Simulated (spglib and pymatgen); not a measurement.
BaTbF$_{6}$ in Cmme

Space group Cmme (No. 67); a = 7.9791 Å, b = 12.1797 Å, c = 5.5093 Å, α = β = γ = 90.00°

```csv
atom,site,symmetry,x,y,z
Ba,4g,mm2,0.0000,0.2500,0.4198
Tb,4a,222,0.2500,0.0000,0.0000
F,16o,1,0.3024,0.1419,0.2555
F,8m,m..,0.0000,0.0564,0.1846
```

Q: What layers does a cut along (100) meet, and what is the surface unit cell?

A: Surface mesh 5.509 Å × 12.180 Å, angle 90.0°, area 67.10 Å². The stacking repeats (up to a lateral shift) every 3.990 Å. Layers (atoms within 0.1 Å grouped), per mesh:

```json
[
 {"layer": "1", "height (Å)": "0.00", "atoms": "Ba2 F4", "gap to next (Å)": "1.58"},
 {"layer": "2", "height (Å)": "1.58", "atoms": "F4", "gap to next (Å)": "0.42"},
 {"layer": "3", "height (Å)": "1.99", "atoms": "Tb2", "gap to next (Å)": "0.42"},
 {"layer": "4", "height (Å)": "2.41", "atoms": "F4", "gap to next (Å)": "1.58"}
]
```

Structure: Materials Project mp-8573, relaxed with DFT. (spglib and pymatgen; tolerance 0.01 Å.)
